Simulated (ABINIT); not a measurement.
A self-consistent single point of AuAl2 (I4mm, 3 atoms in the cell) with ABINIT.

Method of the run: PBE, PAW (JTH v2.0 PBE PAW) (plane waves; ABINIT 10.0.3).

```yaml
crystal:
  lattice:
    - [0.00000, 3.01500, 3.01500]
    - [3.01500, 0.00000, 3.01500]
    - [3.01500, 3.01500, 0.00000]
  atoms:
    - { symbol: Al, position: [0.25000, 0.25000, 0.25000] }
    - { symbol: Al, position: [0.75000, 0.75000, 0.75000] }
    - { symbol: Au, position: [0.00829, 0.00829, 0.99171] }
```

Reference input (self-consistent single point, DFT, PBE, plane waves, PAW (JTH v2.0 PBE PAW)): pseudos = [Al.GGA_PBE-JTH.xml, Au.GGA_PBE-JTH.xml]; ecut = 707 eV; pawecutdg = 1415 eV; pawxcdev = 0; ixc = 11; occopt = 3; tsmear = 0.00367493 Ha; ngkpt = 5 5 5; nshiftk = 1; shiftk = 0 0 0; potentials = JTH v2.0 PBE PAW; nband = 14. This run's input differs from it in these lines:

```diff
@@ -21,6 +21,6 @@
 occopt 3
-tsmear 0.00367493
+tsmear 0.03674932
 nband 14
 kptopt 1
-ngkpt 5 5 5
+ngkpt 8 8 8
 nshiftk 1
```

Log, with long lists cut:

```
--- !BeginCycle
solver: {iscf: 17, nstep: 50, nline: 4, wfoptalg: 10, }
tolerances: {tolvrs: 1.00E-12, }
...

     iter   Etot(hartree)      deltaE(h)  residm     nres2
 ETOT  1  -38.399176498100    -3.840E+01 1.315E-01 4.422E+01
 ETOT  2  -38.621575002971    -2.224E-01 2.541E-02 4.554E+01
 ETOT  3  -38.459693253423     1.619E-01 1.958E-02 5.748E+00
 ETOT  4  -38.470095767458    -1.040E-02 4.643E-03 4.132E+00
 ETOT  5  -38.467816718062     2.279E-03 2.139E-03 2.587E+00
   [... 41 lines left out ...]
 ETOT 47  -38.469728000058    -1.073E-09 3.142E-06 1.337E-11
 ETOT 48  -38.469728001045    -9.865E-10 2.190E-06 1.657E-11
 ETOT 49  -38.469728001952    -9.071E-10 2.445E-06 1.118E-11
 ETOT 50  -38.469728002790    -8.381E-10 1.987E-06 1.252E-11

 Cartesian components of stress tensor (hartree/bohr^3)
  sigma(1 1)= -2.24116469E-04  sigma(3 2)=  0.00000000E+00
  sigma(2 2)= -2.24116469E-04  sigma(3 1)=  0.00000000E+00
  sigma(3 3)= -2.20817958E-04  sigma(2 1)=  0.00000000E+00
 scprqt:  WARNING -
  nstep=   50 was not enough SCF cycles to converge;
  density residual=  1.252E-11 exceeds tolvrs=  1.000E-12

 ----iterations are completed or convergence reached----

 reduced coordinates (array xred) for    3 atoms
       0.250000000000      0.250000000000      0.250000000000
       0.750000000000      0.750000000000      0.750000000000
   [... lines left out ...]
 Fermi (or HOMO) energy (hartree) =   0.28589   Average Vxc (hartree)=  -0.36768
 Fermi (or HOMO) energy (eV) =   7.77955   Average Vxc (eV)= -10.00498
   [... lines left out ...]
 Eigenvalues (   eV  ) for nkpt=  59  k points:
 prteigrs : prtvol=0 or 1, do not print more k-points.

--- !EnergyTerms
kinetic             :  1.03362818675631E+01
hartree             :  8.69741738651325E+00
xc                  : -5.20753063835840E+00
Ewald energy        : -3.34658774657216E+01
psp_core            :  1.28208331081917E+00
local_psp           : -2.40959063611771E+01
internal            : -3.83475933801864E+01
'-kT*entropy'       : -1.22134567434628E-01
total_energy        : -3.84697279476210E+01
total_energy_eV     : -1.04681453417249E+03
...

-Cartesian components of stress tensor (GPa)         [Pressure=  6.5614E+00 GPa]
- sigma(1 1)= -6.59373304E+00  sigma(3 2)=  0.00000000E+00
- sigma(2 2)= -6.59373304E+00  sigma(3 1)=  0.00000000E+00
- sigma(3 3)= -6.49668754E+00  sigma(2 1)=  0.00000000E+00

 Calculation completed.
```

The run ended unconverged after 50 iterations. 

The starting cell has typed, rounded lattice constants, without a prior relaxation at this level. Its lattice was rescaled by up to half a per cent. One atom was moved a little off its site on purpose.

Cost on one core of a shared machine: roughly 8 min.
